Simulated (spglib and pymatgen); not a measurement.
Space group P-1 (No. 2); a = 5.6333 Å, b = 5.6444 Å, c = 7.2642 Å, α = 103.98°, β = 103.76°, γ = 106.06°

| atom | site | symmetry | x | y | z |
|---|---|---|---|---|---|
| Ca | 2i | 1 | 0.8392 | 0.1629 | 0.2459 |
| Si | 2i | 1 | 0.1825 | 0.8185 | 0.2506 |
| Sn | 1h | -1 | 0.5000 | 0.5000 | 0.5000 |
| Sn | 1e | -1 | 0.5000 | 0.5000 | 0.0000 |
| O | 2i | 1 | 0.5889 | 0.4102 | 0.2494 |
| O | 2i | 1 | 0.1059 | 0.2419 | 0.9129 |
| O | 2i | 1 | 0.2402 | 0.1076 | 0.4114 |
| O | 2i | 1 | 0.1768 | 0.6026 | 0.3706 |
| O | 2i | 1 | 0.3993 | 0.8243 | 0.1299 |

Question: Expand the sites to the full conventional cell.

Answer: 16 atoms, in fractional coordinates:

| atom | x | y | z |
|---|---|---|---|
| Ca | 0.1608 | 0.8371 | 0.7541 |
| Ca | 0.8392 | 0.1629 | 0.2459 |
| Si | 0.1825 | 0.8185 | 0.2506 |
| Si | 0.8175 | 0.1815 | 0.7494 |
| Sn | 0.5000 | 0.5000 | 0.5000 |
| Sn | 0.5000 | 0.5000 | 0.0000 |
| O | 0.4111 | 0.5898 | 0.7506 |
| O | 0.5889 | 0.4102 | 0.2494 |
| O | 0.1059 | 0.2419 | 0.9129 |
| O | 0.8941 | 0.7581 | 0.0871 |
| O | 0.2402 | 0.1076 | 0.4114 |
| O | 0.7598 | 0.8924 | 0.5886 |
| O | 0.1768 | 0.6026 | 0.3706 |
| O | 0.8232 | 0.3974 | 0.6294 |
| O | 0.3993 | 0.8243 | 0.1299 |
| O | 0.6007 | 0.1757 | 0.8701 |

Structure: Materials Project mp-644103, relaxed with DFT. By spglib and pymatgen, symprec 0.01 Å.
